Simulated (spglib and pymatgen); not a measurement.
Space group P6₃/mmc (No. 194); a = b = 8.6569 Å, c = 8.3687 Å, α = β = 90.00°, γ = 120.00°

```
atom  site  symmetry       x       y       z
----  ----  --------  ------  ------  ------
Hf     12k       .m.  0.2021  0.4043  0.0591
Hf      6h       mm2  0.5421  0.0841  0.2500
Co      2c      -6m2  0.3333  0.6667  0.2500
Mo      2a      -3m.  0.0000  0.0000  0.0000
Mo      6h       mm2  0.2226  0.1113  0.2500
```

Problem. Do the factor-group analysis of the Γ-point phonons.

Solution. Point group 6/mmm, 28 atoms in the primitive cell, 84 modes. Γ = 4A1g + 3A2g + 5B1g + B2g + 5E1g + 8E2g + A1u + 6A2u + 3B1u + 5B2u + 9E1u + 6E2u. Acoustic: A2u + E1u. IR active: 5A2u + 8E1u. Raman active: 4A1g + 5E1g + 8E2g. Silent: 3A2g + 5B1g + B2g + A1u + 3B1u + 5B2u + 6E2u. (Labels as in phonopy's character tables, standard setting.)

Problem. State what symmetry allows for the dielectric, piezoelectric and elastic tensors.

Solution. 
```
Item                                                                                    Value
------------------------  -------------------------------------------------------------------
Point group                                                                             6/mmm
Centre of inversion                                                                       yes
Chiral (Sohncke) group                                                                     no
Spontaneous polarisation                                                            forbidden
Dielectric tensor                                       2 independent; non-zero ε11, ε22, ε33
Piezoelectric tensor                                                                 all zero
Elastic tensor            5 independent; non-zero C11, C12, C13, C22, C23, C33, C44, C55, C66
```

(Cartesian frame: a along x, b in the xy plane; Voigt indices.)

Structure: Materials Project mp-973612, relaxed with DFT. Analysis: spglib and pymatgen, 0.01 Å.
